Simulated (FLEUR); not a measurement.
FLEUR run on CdS (F-43m, 2 atoms in the cell): self-consistent single point.

Computed with PBEsol, all-electron FLAPW (FLEUR), scalar-relativistic valence in FLEUR.

```xyz
2
Lattice="0.0000 2.9550 2.9550 2.9550 0.0000 2.9550 2.9550 2.9550 0.0000" Properties=species:S:1:pos:R:3 pbc="T T T"
Cd     0.0000     0.0000     0.0000
S      1.4775     1.4775     1.4775
```

Reference input (self-consistent single point, DFT, PBE, all-electron FLAPW (FLEUR), scalar-relativistic valence): Kmax = 4.6 1/bohr; GmaxXC = 18.4 1/bohr; xcFunctional = pbe; jspins = 1; l_soc = F; mode = hist; fermiSmearingEnergy = 0.0001 Htr; mesh (inpgen div1-3) = 7 7 7; inpgen gamma flag = false; Gmax = 18.4 1/bohr; numbands = 0; maxIterBroyd = 99. This run's input differs from it in these lines:

```diff
@@ -14,2 +14,3 @@
 &comp jspins=1 /
+&exco xctyp='PBEs' /
 &kpt div1=7 div2=7 div3=7 /
@@ -26,3 +27,3 @@
       <coreElectrons ctail="T" frcor="F" kcrel="0" coretail_lmax="0"/>
-      <xcFunctional name="pbe" relativisticCorrections="F"/>
+      <xcFunctional name="PBEs" relativisticCorrections="F"/>
       <magnetism jspins="1"/>
```

Output, abridged:

```
 Iteration:     1   Distance:       7.96357193 me/bohr^3
 Iteration:     2   Distance:       7.08931808 me/bohr^3
 Iteration:     3   Distance:       3.69512804 me/bohr^3
 Iteration:     4   Distance:       1.65090206 me/bohr^3
 Iteration:     5   Distance:       1.05735768 me/bohr^3
   [... 6 lines left out ...]
 Iteration:    12   Distance:       0.00035587 me/bohr^3
 Iteration:    13   Distance:       0.00003161 me/bohr^3
 Iteration:    14   Distance:       0.00001566 me/bohr^3
 Iteration:    15   Distance:       0.00000348 me/bohr^3
 Run finished successfully
 Stop message:
   Structural relaxation: Done

[file out, last iteration]
             iter=     16
[...]
          total density-effective poten   -9.8469607332E+03
          total charge density-energy d   -1.7711318634E+02
 Updated energy parameters for spin:           1
[...]
 fermi energy and band-weighting factors:
    0.519921    0.563992    0.563992

[...]
FERMIE:
          first approx. to ef    (T=0)  :   0.127545 htr   (energy of the highest occ. eigenvalue)
          number of occ. states  (T=0)  :        360
          first approx. to seigv (T=0)  : -14.659934 htr
          sum of weights of occ. states :  12.000000
          sum of semicore charge        :   0.000000 e
FERHIS:  Fermi-Energy by histogram:
          bandgap                     :   0.033651 htr
   [... lines left out ...]
          charge neutrality (T=0)     :   0.000000    (zero if the highest occ. eigenvalue is "entirely" occupied)
 Direct bandgap for spin            1 :    3.3651238864842115E-002  Htr
 ---->    free energy=                     -5992.0471407622 htr
   [... lines left out ...]
      extrapolation for T->0
 ---->    total electron energy=           -5992.0471407622 htr
 ***** TOTAL FORCES ON ATOMS *****
 TOTAL FORCE FOR ATOM TYPE=  1  X=  0.000   Y=  0.000   Z=  0.000
                       FX_TOT= 0.000000 FY_TOT= 0.000000 FZ_TOT= 0.000000
 TOTAL FORCE FOR ATOM TYPE=  2  X=  2.792   Y=  2.792   Z=  2.792
                       FX_TOT= 0.000000 FY_TOT= 0.000000 FZ_TOT= 0.000000
 Structural relaxation: Done
```

The run converged in 15 iterations. FLEUR gives forces in its relaxation mode, with a further iteration, so its stop message speaks of a relaxation. 

The starting cell comes from a database of computed structures (which also holds hypothetical and non-ambient phases and stackings), without a prior relaxation at this level. Its lattice was rescaled by a random factor within 2.5 % of one. Values depend on the basis (sphere radii, cutoffs, local orbitals), which need not be converged.

These are the values that this program gave, and no reference: the default basis lacks the next d shell.

Cost on one core of a shared machine: roughly 3 min.
